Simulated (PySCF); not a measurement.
Gas-phase reaction: H₂SiO + SiO(OH)₂ + 2 H₂O₂ ⇌ 2 Si(OH)₄

Computed with PySCF and rigid-rotor harmonic-oscillator thermochemistry at 1 bar. † marks an energy on the PBE0/def2-TZVP geometry and frequencies; other levels use their own. 6-31G* has spherical d functions here. All species are closed-shell singlets. B3LYP is the form with VWN-RPA correlation. H₂SiO, SiO(OH)₂: computed as isolated molecules; such fragments, hydroxides, amides, oligomers or adducts are transient or little studied in the gas.

HF/def2-TZVP† gives ΔH°(298 K) = -1580 kJ.

Task: What do M06-2X/def2-TZVP†, B3LYP/6-31G*, r2SCAN/def2-TZVP† give?

Result: M06-2X/def2-TZVP†: -1548 kJ; B3LYP/6-31G*: -1355 kJ; r2SCAN/def2-TZVP†: -1477 kJ. For scale, ΔH°(298 K) is -1580 kJ at this level, -1487 kJ at ωB97M-V/def2-TZVP†, and runs from -1580 to -967 kJ over the 20 levels computed.
